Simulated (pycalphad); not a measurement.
Source of the numbers: pycalphad with the COST 507 light-alloy database (1999); pressure 1 atm. The database dates from 1999; later assessments differ in places, in temperatures and in the compounds included. Phase fractions are per mole of atoms. Kinetics are ignored, which matters at the lower temperatures.

### Question
Give the equilibrium state of W-10.39Ti (wt.%) at 2277 °C.

### Answer
bcc, fraction 0.921, with 8.5 Ti wt.%; liquid, fraction 0.079, with 57.9 Ti wt.%.

### Question
Give the equilibrium state of W-10.39Ti (wt.%) at 277 °C.

### Answer
bcc, fraction 0.815, with 4.4 Ti wt.%; hcp, fraction 0.185, with >99.99 Ti wt.%.
